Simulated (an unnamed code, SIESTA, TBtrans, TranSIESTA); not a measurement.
# Self-consistent current against the zero-bias estimate: atomic chains with a guest or a stretched bond

Is it enough to integrate the zero-bias transmission over the bias window, or must the potential be solved again at each voltage?

Set-up. SIESTA 5.4.2 with TranSIESTA and TBtrans: numerical atomic orbitals, PseudoDojo norm-conserving files converted to PSML, energy shift 0.01 Ry unless named, half-infinite leads by self-energies, 300 K. The conductance is the thermal mean of T(E) in units of G0 = 2e²/h for one cell. The bias was raised in steps, each from the density of the step before; the estimate integrates the zero-bias T(E) between Fermi functions at ±V/2. Currents hold both spins. Functional and basis are listed by row.

What came out:

```tsv
row	junction	level	relaxed	T(E_F) / channels	G (G0)	bias (V)	current, self-consistent	current, fixed T(E)	ratio
1	2 W atoms in a Ga chain	PBEsol, DZP	no	0.97	2.90	0.700	83.8 μA	140 μA	0.599
2	K chain with one bond drawn out by 1.4 Å	PBE, DZP	no	0.83	0.829	0.700	36.5 μA	43.7 μA	0.837
3	Ta chain with one bond drawn out by 0.5 Å	LDA, DZP	no	0.74	4.40	−0.900	−206 μA	−269 μA	0.765
4	C chain with one Pt atom in line	PBEsol, SZP	yes	0.72	1.43	−0.900	−94.6 μA	−100 μA	0.947
5	Pb chain with two S atoms in line	PBEsol, DZP	yes	0.62	1.85	0.500	72.0 μA	71.6 μA	1.01
6	Sb chain with a C atom bridging one bond	PBEsol, SZP	no	0.59	1.78	0.700	95.9 μA	96.8 μA	0.991
7	C4 chain between two Pt chains	LDA, DZP	yes	0.49	1.95	0.700	100 μA	105 μA	0.956
8	Au chain with one bond drawn out by 2.0 Å	PBE, DZP	no	0.11	0.115	1.50	8.96 μA	13.1 μA	0.684
9	H2 in line between two C chains	PBE, DZP	yes	0.043	0.0868	1.00	6.70 μA	6.74 μA	0.994
10	CO in line between two K chains	PBEsol, SZP	yes	0.0051	0.00508	1.20	0.240 μA	0.418 μA	0.575
```

**Reading.** At the last voltage that each sweep reached, the one shown, the fixed zero-bias T(E) gives the self-consistent current within 10 % for 5 of the 10 junctions; the ratios run from 0.575 to 1.01. It misses most for row 10 (CO in line between two K chains), where the self-consistent current is 0.575 times the estimate. The ratio is under 0.95 in 6 rows and over 1.05 in 0. Two things that the fixed curve leaves out can lower the current: the leads' bands slide against each other under bias and overlap less, and the bridge's levels move with the potential; they were not told apart here. Plain Ohm's law, I = G V, can be checked by hand: row 1 gives 2.90 × 77.48 µS × 0.700 V = 157 μA against 83.8 μA; over all rows the current is 0.509 to 1.01 times that. Junctions that pass over half of their lead's channels miss by a median factor of 1.12, the others by 1.24; the groups are small and their spreads overlap.

Caveats: Levels and top voltages differ between rows. No row is spin-polarised, though low-coordinated Pt, Ta and W can carry moments. Lone O2, N, B, C or O guests can be open-shell. Sweeps over 0.15 electron out of balance at that voltage are left out. Ratios at lower voltages can lie on the other side of 1; relaxations ran at DZP. No spin-orbit coupling; semilocal levels. Transport is coherent: no heating, no vibrations, atoms held under bias. Of the 420 sessions of this class, the number left out whole is 136, for an early edition of the runs, faulty files, no convergence, a gapped lead or one at a band edge, G over 15 % from T(E_F), a Fermi level near vacuum, forces over 9 eV/Å or a relaxation far from its end, over 0.1 electron out of balance, couplings past the next layer or a poor join to the electrodes, a rerun that disagreed, or no guest. 63 sessions, partly the same, have records that are kept apart from joined tables.

Wall times in the study that this comes from, which may hold more runs than are used here, on shared hosts:

| program | run | level | formula | atoms | k-mesh | basis | transverse mesh | hardware | runs | wall time |
| --- | --- | --- | --- | --- | --- | --- | --- | --- | --- | --- |
| SIESTA | SCF | PBEsol | Ga | 3 | 1×1×2 | DZP | 1×1 | 4 MPI ranks of Arm Neoverse V1 | 1 | 5 s |
| TranSIESTA | SCF | PBEsol | Ga5W | 12 | 1×1×2 | DZP | 1×1 | 4 MPI ranks of Arm Neoverse V1 | 2 | 46 to 65 s each |
| TBtrans | transmission | PBEsol | Ga5W | 12 | 1×1×2 | DZP | 1×1 | 4 MPI ranks of Arm Neoverse V1 | 5 | 1.6 to 1.7 s each |
| SIESTA | SCF | PBE | K | 2 | 1×1×2 | DZP | 1×1 | 2 MPI ranks of Arm Neoverse V2 | 1 | 5.1 s |
| TranSIESTA | SCF | PBE | K | 8 | 1×1×2 | DZP | 1×1 | 2 MPI ranks of Arm Neoverse V2 | 2 | 30 to 38 s each |
| TBtrans | transmission | PBE | K | 8 | 1×1×2 | DZP | 1×1 | 2 MPI ranks of Arm Neoverse V2 | 5 | 0.64 to 0.66 s each |
| SIESTA | SCF | LDA | Ta | 4 | 1×1×2 | DZP | 1×1 | 2 MPI ranks of Arm Neoverse V1 | 1 | 5.5 s |
| TranSIESTA | SCF | LDA | Ta | 12 | 1×1×2 | DZP | 1×1 | 2 MPI ranks of Arm Neoverse V1 | 2 | 31 to 32 s each |
| TBtrans | transmission | LDA | Ta | 12 | 1×1×2 | DZP | 1×1 | 2 MPI ranks of Arm Neoverse V1 | 4 | 4.8 s each |
| SIESTA | relaxation | PBEsol | PtC16; Pb5S | 12 to 17 | 1×1×3 to 1×1×4 | DZP | – | 2 MPI ranks of Arm Neoverse V1 | 2 | 67 s to 2 min each |
| SIESTA | SCF | PBEsol | C; Pb | 3 to 6 | 1×1×2 | SZP; DZP | 1×1 | 2 MPI ranks of Arm Neoverse V1 | 2 | 4.4 to 8.7 s each |
| TranSIESTA | SCF | PBEsol | PtC16; Pb5S | 12 to 17 | 1×1×2 | SZP; DZP | 1×1 | 2 MPI ranks of Arm Neoverse V1 | 4 | 22 to 45 s each |
| TBtrans | transmission | PBEsol | PtC16; Pb5S | 12 to 17 | 1×1×2 | SZP; DZP | 1×1 | 2 MPI ranks of Arm Neoverse V1 | 7 | 2.3 to 2.4 s each |
| SIESTA | SCF | PBEsol | Sb | 3 | 1×1×2 | SZP | 1×1 | 2 MPI ranks of Arm Neoverse V2 | 1 | 4.1 s |
| TranSIESTA | SCF | PBEsol | Sb10C | 11 | 1×1×2 | SZP | 1×1 | 2 MPI ranks of Arm Neoverse V2 | 2 | 14 to 24 s each |
| TBtrans | transmission | PBEsol | Sb10C | 11 | 1×1×2 | SZP | 1×1 | 2 MPI ranks of Arm Neoverse V2 | 5 | 1.5 to 1.6 s each |
| SIESTA | relaxation | LDA | Pt3C | 16 | 1×1×3 | DZP | – | 4 MPI ranks of Arm Neoverse V2 | 1 | 69 s |
| SIESTA | SCF | LDA | Pt | 4 | 1×1×2 | DZP | 1×1 | 4 MPI ranks of Arm Neoverse V2 | 1 | 2.5 s |
| TranSIESTA | SCF | LDA | Pt3C | 16 | 1×1×2 | DZP | 1×1 | 4 MPI ranks of Arm Neoverse V2 | 2 | 11 to 16 s each |
| TBtrans | transmission | LDA | Pt3C | 16 | 1×1×2 | DZP | 1×1 | 4 MPI ranks of Arm Neoverse V2 | 5 | 2.5 s each |
| SIESTA | SCF | PBE | Au | 3 | 1×1×2 | DZP | 1×1 | 4 MPI ranks of Arm Neoverse V1 | 1 | 3.6 s |
| TranSIESTA | SCF | PBE | Au | 10 | 1×1×2 | DZP | 1×1 | 4 MPI ranks of Arm Neoverse V1 | 2 | 11 to 20 s each |
| TBtrans | transmission | PBE | Au | 10 | 1×1×2 | DZP | 1×1 | 4 MPI ranks of Arm Neoverse V1 | 7 | 1.6 to 1.8 s each |
| SIESTA | relaxation | PBE | HC8 | 18 | 1×1×5 | DZP | – | 1 thread of Intel Xeon at 2.70GHz | 1 | 8.2 min |
| SIESTA | SCF | PBE | C | 6 | 1×1×2 | DZP | 1×1 | 1 thread of Intel Xeon at 2.70GHz | 1 | 11 s |
| TranSIESTA | SCF | PBE | HC8 | 18 | 1×1×2 | DZP | 1×1 | 1 thread of Intel Xeon at 2.70GHz | 2 | 71 to 85 s each |
| TBtrans | transmission | PBE | HC8 | 18 | 1×1×2 | DZP | 1×1 | 1 thread of Intel Xeon at 2.70GHz | 3 | 11 to 14 s each |
| SIESTA | relaxation | PBEsol | K8CO | 10 | 1×1×3 | DZP | – | 4 MPI ranks of Arm Neoverse V2 | 1 | 17 min |
| SIESTA | SCF | PBEsol | K | 2 | 1×1×2 | SZP | 1×1 | 4 MPI ranks of Arm Neoverse V2 | 1 | 3.3 s |
| TranSIESTA | SCF | PBEsol | K8CO | 10 | 1×1×2 | SZP | 1×1 | 4 MPI ranks of Arm Neoverse V2 | 2 | 44 to 61 s each |
| TBtrans | transmission | PBEsol | K8CO | 10 | 1×1×2 | SZP | 1×1 | 4 MPI ranks of Arm Neoverse V2 | 5 | 0.66 to 0.69 s each |

Each time is that of one step. Some steps read the files of earlier runs, which need not all be listed here.

[Logs are printed without paths, hosts, clocks, repeated set-up lines and the standing remarks that a program may print on its own settings, such as how far it seeks lower states.]
